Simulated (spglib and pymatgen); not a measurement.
This cell was written in a non-standard basis with a shifted origin.

```yaml
crystal:
  lattice:
    - [0.00000, 5.58377, 12.29520]
    - [-5.58377, 5.58377, 12.29520]
    - [5.58377, 0.00000, 12.29520]
  atoms:
    - { symbol: Ni, position: [0.04306, 0.88889, 0.63952] }
    - { symbol: Ni, position: [0.54306, 0.88889, 0.13952] }
    - { symbol: Ni, position: [0.54306, 0.88889, 0.63952] }
    - { symbol: Ni, position: [0.04306, 0.88889, 0.13952] }
    - { symbol: O, position: [0.29306, 0.88889, 0.38952] }
    - { symbol: O, position: [0.32015, 0.86180, 0.86243] }
    - { symbol: O, position: [0.17253, 0.70983, 0.01005] }
    - { symbol: O, position: [0.79306, 0.88889, 0.88952] }
    - { symbol: O, position: [0.21523, 0.16713, 0.36817] }
    - { symbol: O, position: [0.76597, 0.91598, 0.41661] }
    - { symbol: O, position: [0.79306, 0.38889, 0.88952] }
    - { symbol: O, position: [0.07335, 0.80901, 0.51005] }
    - { symbol: O, position: [0.87089, 0.61065, 0.91087] }
    - { symbol: O, position: [0.82015, 0.36180, 0.36243] }
    - { symbol: O, position: [0.91359, 0.06795, 0.26899] }
    - { symbol: O, position: [0.29306, 0.38889, 0.38952] }
    - { symbol: O, position: [0.31441, 0.06795, 0.86817] }
    - { symbol: O, position: [0.77171, 0.70983, 0.41087] }
    - { symbol: O, position: [0.26597, 0.41598, 0.91661] }
    - { symbol: O, position: [0.01277, 0.96877, 0.76899] }
    - { symbol: Pr, position: [0.63487, 0.28212, 0.01779] }
    - { symbol: Pr, position: [0.42133, 0.52558, 0.76125] }
    - { symbol: Pr, position: [0.22463, 0.22228, 0.48787] }
    - { symbol: Pr, position: [0.89141, 0.52558, 0.29117] }
    - { symbol: Pr, position: [0.19471, 0.25220, 0.98787] }
    - { symbol: Pr, position: [0.66479, 0.25220, 0.51779] }
    - { symbol: Pr, position: [0.86149, 0.55550, 0.79117] }
    - { symbol: Pr, position: [0.45125, 0.49566, 0.26125] }
```

Problem. Determine the space group and list the independent atoms.

Solution. Tetragonal, point group 4/mmm, Pearson symbol tP28; the primitive cell holds 28 atoms. Sites, in one of the equivalent choices of origin:

Space group P4₂/ncm, origin choice 1 (No. 138); a = b = 5.584 Å, c = 12.295 Å, α = β = γ = 90.00°

| atom | site | symmetry | x | y | z |
|---|---|---|---|---|---|
| Pr | 8i | ..m | 0.2350 | 0.7350 | 0.1133 |
| Ni | 4c | ..2/m | 0.2500 | 0.2500 | 0.2500 |
| O | 4e | 2.mm | 0.5000 | 0.0000 | 0.2229 |
| O | 4a | 2.22 | 0.0000 | 0.0000 | 0.2500 |
| O | 8i | ..m | 0.2004 | 0.2996 | 0.0709 |

Coordinates from mp-505093 of the Materials Project (computed, not measured). By spglib and pymatgen, symprec 0.01 Å.
